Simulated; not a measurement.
## Unnamed-code run on Zr3Pb (P1, 4 atoms in the cell): self-consistent single point

Method of the run: PBEsol, default PAW files made with PBE (plane waves; the unnamed code).

This input was run:

Input for the unnamed code:
```yaml
# Zr3Pb
crystal:
  lattice:
    - [-2.234592, 2.234592, 4.977428]
    - [2.234592, -2.234592, 4.977428]
    - [2.234592, 2.234592, -4.977428]
  atoms:
    - { symbol: Zr, position: [0.511269, 0.533973, 0.031591] }
    - { symbol: Zr, position: [0.723017, 0.231877, 0.464918] }
    - { symbol: Zr, position: [0.241836, 0.714499, 0.463668] }
    - { symbol: Pb, position: [0.023878, 0.019651, 0.039823] }
basis:
  ecutwfc: 30.9 Ry
kpoints:
  mp_grid:
    grid: [6, 6, 8]
    shift: [0.5, 0.5, 0.5]
hamiltonian:
  xc: pbesol
  pseudopotentials:
    kind: paw
scf:
  occupations:
    method: fermi_dirac
    width: 0.0073 Ry
output:
  forces: true
  eigenvalues: true
  stress: true
```

Output (repeated stretches shortened):

```
WARN dft: RAYON_NUM_THREADS=1 ignored (pool sized by the plan → 1); use --threads N
Pseudopotentials: kind: paw
Pseudopotential: Zr, paw, valence charge 12
Pseudopotential: Pb, paw, valence charge 14
Crystal: 4 atoms, lattice volume = 99.417 Å³
Basis set: ecut = 420.4159175005146 eV, 1977 PW (Γ), exchange–correlation on 80×80×80 points (8 copies of the dense FFT grid, shifted against one another)
Bands: 30, of which v1, the nominal top of the filled ones, is band 25 counted from 1 (24 counted from 0)
Symmetry: 1 space group operations
Space group: P1 (ITA 1), of the structure as read, at distance tolerance 4.6e-5 Å
k-points: 144 of 288 (time reversal used)
PAW frozen core: Zr, regenerated for the run's functional, and the local potential with it
PAW frozen core: Pb, regenerated for the run's functional, and the local potential with it
Initial density: superposition of atomic densities (neutral atoms: chi_scale 0, normalization atom), corrected by the library's trained network
Initial wavefunctions: pseudopotential atomic-orbital guess
Eigensolver: davidson
Functional: x = pbesol(κ = 0.804, μ = 0.12345679012345678), c = pbesol(β = 0.046)
SCF iter   1: F=—  HF=-24141.188654 eV  |F-HF|=—  |Δ(HF+E_count)|=         —  Δρ=4.45e-3  dr2=2.71e-2  ethr=1.77e-3  ⟨swp⟩=5.7  Hψ=18629  notcnv=0
all-band conjugate gradients solve this SCF's bands
preconditioner: auto → Kerker (q_TF=auto, 2.433 Å⁻¹)
SCF iter   2: F=—  HF=-24141.184626 eV  |F-HF|=—  |Δ(HF+E_count)|=   4.03e-3  Δρ=2.30e-3  dr2=5.13e-3  ethr=5.41e-5  ⟨swp⟩=1.1  Hψ=5669  notcnv=0
SCF iter   3: F=—  HF=-24141.183590 eV  |F-HF|=—  |Δ(HF+E_count)|=   1.04e-3  Δρ=7.56e-4  dr2=1.12e-3  ethr=1.03e-5  ⟨swp⟩=3.0  Hψ=8068  notcnv=0
SCF iter   4: F=—  HF=-24141.183437 eV  |F-HF|=—  |Δ(HF+E_count)|=   1.53e-4  Δρ=2.06e-4  dr2=6.40e-5  ethr=2.24e-6  ⟨swp⟩=2.0  Hψ=4987  notcnv=0
SCF iter   5: F=—  HF=-24141.183422 eV  |F-HF|=—  |Δ(HF+E_count)|=   1.47e-5  Δρ=4.20e-5  dr2=3.15e-6  ethr=1.28e-7  ⟨swp⟩=2.0  Hψ=5365  notcnv=0
SCF iter   6: F=—  HF=-24141.183422 eV  |F-HF|=—  |Δ(HF+E_count)|=   4.37e-7  Δρ=1.34e-5  dr2=2.79e-7  ethr=6.30e-9  ⟨swp⟩=2.0  Hψ=5973  notcnv=0
SCF iter   7: F=-24141.183422 eV  HF=-24141.183422 eV  |F-HF|=7.66e-8  |Δ(HF+E_count)|=   2.83e-8  Δρ=6.13e-6  dr2=9.31e-8  ethr=2.00e-10  ⟨swp⟩=6.7  Hψ=16383  notcnv=0
SCF 1 converged in 7 iterations: F = -24141.183422 eV  dr2 = 9.31e-8
SCF converged after 7 iterations
Free energy (F): -24141.183422 eV
Harris-Foulkes:  -24141.183422 eV  (|F-HF|=7.66e-8)
Internal energy: -24141.039686 eV  (E = F + TS)
E sigma→0 (E₀):  -24141.111554 eV
Entropy (-TS):   -0.143736 eV (-35.934 meV/atom)
Fermi energy:    13.076730 eV
--- Per-component energies (eV) ---
  E_band       = -332.718367
  E_kinetic    = 1285.099606
  E_local      = -2899.616287  (includes V_loc(G=0)·N_el)
  E_nonlocal   = 598.665403
  E_hartree    = 986.064153
  E_xc         = -696.393283
  E_vxc        = -699.001482  (∫ρ·V_xc dr)
  E_paw        = -18961.833826  (= ΣΔE_a)
  E_vpaw       = -589.993265  (= ΣTr[D̂ρ^β])
  E_aug_tail   = 0.000116  (compensation charges beyond the density's cutoff)
  E_ewald      = -4453.584845
  E_core_change = 0.559278  (= ΣΔE_core)
  E_smearing   = -0.143736  (= −TS)
  E_closure    = 0.000000  (closes the sum)
  Σ components = -24141.183422   (vs F -24141.183422, Δ=0.00e0)
--- Forces (eV/Å), atoms counted from 1 ---
  atom   1  Zr    -0.78378354     0.14064386    -0.21523299
  atom   2  Zr     0.08915636     0.54039622     0.27617165
  atom   3  Zr     0.77510896    -0.15658342     0.19640803
  atom   4  Pb    -0.08045304    -0.52447379    -0.25733131
  max |Σ_I F_I| component: 2.87e-5 eV/Å
--- Stress (GPa, compression-positive) ---
       -7.845945      -0.432094       0.508547
       -0.432094      -8.191435       0.287019
        0.508547       0.287019      -8.238572
  P = ⅓ Tr σ = -8.0920 GPa (-80.920 kbar)
  The stress holds the Pulay correction. Without it, at fixed plane waves, as pw.x and ABINIT print it: P = -8.1054 GPa
--- Band table (eV; the first three rows and the last of 144) ---
  k-point 0: bands = ["-35.9187", "-35.7695", "-35.6876", "-14.1361", "-14.1031", "-14.0902", "-13.9867", "-13.8847", "-13.7878", "-13.6326", "-13.5699", "-13.4577", "-3.5755", "-3.5333", "-3.5254", "-3.5178", "-3.5094", "3.6764", "9.8144", [...]
  k-point 1: bands = ["-35.9137", "-35.7542", "-35.7072", "-14.1481", "-14.1373", "-14.1019", "-13.9647", "-13.8253", "-13.7699", "-13.6916", "-13.6030", "-13.4414", "-3.5727", "-3.5269", "-3.5168", "-3.5108", "-3.5085", "4.1001", "9.2419", [...]
  k-point 2: bands = ["-35.9098", "-35.7402", "-35.7242", "-14.1785", "-14.1674", "-14.0999", "-14.0230", "-13.9024", "-13.7576", "-13.6388", "-13.5045", "-13.4254", "-3.5839", "-3.5310", "-3.5166", "-3.5091", "-3.4960", "4.3389", "9.3746", [...]
  k-point 143: bands = ["-35.9128", "-35.7538", "-35.7087", "-14.1537", "-14.1060", "-14.0601", "-13.9145", "-13.8486", "-13.8090", "-13.7018", "-13.5760", "-13.5170", "-3.5656", "-3.5267", "-3.5182", "-3.5141", "-3.5055", "4.1670", "9.1337", [...]
```

The run converged in 7 iterations.

The starting cell was generated: these elements placed on a structure prototype, without a prior relaxation; it need not be a known phase or ordering of this composition. Its atoms were displaced at random. Spin-orbit coupling is off. With a pressure of about -8 GPa the cell is away from its equilibrium volume at this level. The unnamed code's pressure includes its estimate of the finite-basis (Pulay) stress.
